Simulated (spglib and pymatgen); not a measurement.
An unreduced description of a crystal follows.

```xyz
14
Lattice="5.5173 -5.6713 1.2704 -8.2311 2.9910 7.4152 10.9396 -10.4483 -8.5422" Properties=species:S:1:pos:R:3 pbc="T T T"
Eu     1.5612    -3.6072     3.2351
Eu     6.4070   -10.6050    -0.7384
Eu     3.8307    -7.4762    -0.0508
Eu     5.9679    -7.0166    -2.8972
P      3.6062    -5.5420     2.2806
P      6.9078    -7.5550    -0.0878
P      3.9230    -5.0818    -1.9427
P     10.4908   -12.1379    -4.3808
P      0.6214    -3.0688     0.4257
P      7.9780    -8.9343    -3.8235
Zn     8.7289   -11.2690    -2.9639
Zn     0.5561    -5.5602     5.8676
Zn    -1.2580    -2.0727     1.8855
Zn     9.7399    -9.8032    -5.2405
```

Task: Reduce this cell to its standard setting and name the space group.

Result: Monoclinic, point group 2/m, Pearson symbol mS28; the primitive cell holds 14 atoms. Sites, in one of the equivalent choices of origin:

Space group C2/m (No. 12); a = 15.493 Å, b = 4.102 Å, c = 11.475 Å, α = 90.00°, β = 126.56°, γ = 90.00°

```
atom  site  symmetry       x       y       z
----  ----  --------  ------  ------  ------
Eu      4i         m  0.2700  0.0000  0.6669
Eu      4i         m  0.3919  0.0000  0.0484
Zn      4i         m  0.0413  0.0000  0.3163
Zn      4i         m  0.4096  0.0000  0.3482
P       4i         m  0.0722  0.0000  0.1189
P       4i         m  0.1524  0.0000  0.7979
P       4i         m  0.3870  0.0000  0.5398
```

The structure is the DFT-relaxed one (GGA, GGA+U or r2SCAN) of Materials Project entry mp-1104145. (spglib and pymatgen; tolerance 0.01 Å.)
